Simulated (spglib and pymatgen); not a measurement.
# Cs₂RuO₄ in Pnma

```cif
data_Cs8O16Ru4
_chemical_formula_sum 'Cs8 Ru4 O16'
_space_group_name_H-M_alt 'Pnma'
_space_group_IT_number 62
_space_group_name_Hall '-P 2ac 2n'
_cell_length_a 8.51285
_cell_length_b 6.47080
_cell_length_c 11.48955
_cell_angle_alpha 90.000
_cell_angle_beta 90.000
_cell_angle_gamma 90.000
loop_
_space_group_symop_operation_xyz
  'x, y, z'
  '-x, -y, -z'
  '-x+1/2, -y, z+1/2'
  'x+1/2, y, -z+1/2'
  'x+1/2, -y+1/2, -z+1/2'
  '-x+1/2, y+1/2, z+1/2'
  '-x, y+1/2, -z'
  'x, -y+1/2, z'
loop_
_atom_site_label
_atom_site_type_symbol
_atom_site_symmetry_multiplicity
_atom_site_Wyckoff_symbol
_atom_site_fract_x
_atom_site_fract_y
_atom_site_fract_z
_atom_site_occupancy
Cs1 Cs 4 c 0.16300 0.25000 0.08461 1
Cs2 Cs 4 c 0.00865 0.75000 0.29618 1
Ru1 Ru 4 c 0.22380 0.25000 0.42087 1
O1 O 8 d 0.29922 0.02607 0.35074 1
O2 O 4 c 0.01623 0.25000 0.41960 1
O3 O 4 c 0.20016 0.75000 0.06568 1
```

**Question.** What layers does a cut along (010) meet, and what is the surface unit cell?

**Answer.** Surface mesh 8.513 Å × 11.490 Å, angle 90.0°, area 97.81 Å². The stacking repeats (up to a lateral shift) every 6.471 Å. Layers (atoms within 0.1 Å grouped), per mesh:

```json
[
 {"layer": "1", "height (Å)": "0.00", "atoms": "Cs4 O4 Ru2", "gap to next (Å)": "1.45"},
 {"layer": "2", "height (Å)": "1.45", "atoms": "O2", "gap to next (Å)": "0.34"},
 {"layer": "3", "height (Å)": "1.79", "atoms": "O2", "gap to next (Å)": "1.45"},
 {"layer": "4", "height (Å)": "3.24", "atoms": "Cs4 O4 Ru2", "gap to next (Å)": "1.45"},
 {"layer": "5", "height (Å)": "4.68", "atoms": "O2", "gap to next (Å)": "0.34"},
 {"layer": "6", "height (Å)": "5.02", "atoms": "O2", "gap to next (Å)": "1.45"}
]
```

Coordinates from mp-17546 of the Materials Project (computed, not measured). By spglib and pymatgen, symprec 0.01 Å.
